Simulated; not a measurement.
Species: C2H2, charge 0, singlet.
wB97X-D3(BJ)/def2-SVP geometry:
```xyz
4

C     -0.6968    -0.2213    -0.0955
C      0.4637     0.1525     0.1999
H      1.4616     0.4747     0.4740
H     -0.0634    -0.0621    -1.1005
```
Charge 0, spin multiplicity 1.

Hartree-Fock and MP2 correlation energies in hartree. Open shells are spin-unrestricted; no spin-orbit coupling. Correlated methods leave the cores frozen. No relativity.

| basis | X | E(HF) | E(corr, MP2) |
|---|---|---|---|
| cc-pVTZ | 3 | -76.77323 | -0.30544 |
| cc-pVQZ | 4 | -76.77827 | -0.32448 |
| cc-pV5Z | 5 | -76.77942 | withheld |

### Question
Fit E(corr) = E∞ + A/X³ to X = 3 and 4, predict X = 5, and compare with the run.

### Answer
A = (-0.30544 - (-0.32448))/(1/27 - 1/64) = 0.8892; E∞ = -0.32448 - A/64 = -0.33837; at X = 5, E∞ + A/125 = -0.33126. The run gave -0.33186, 0.60 mEh below the prediction. The same form on X = 4 and 5 gives E∞ = -0.33960, 1.23 mEh below the first estimate.
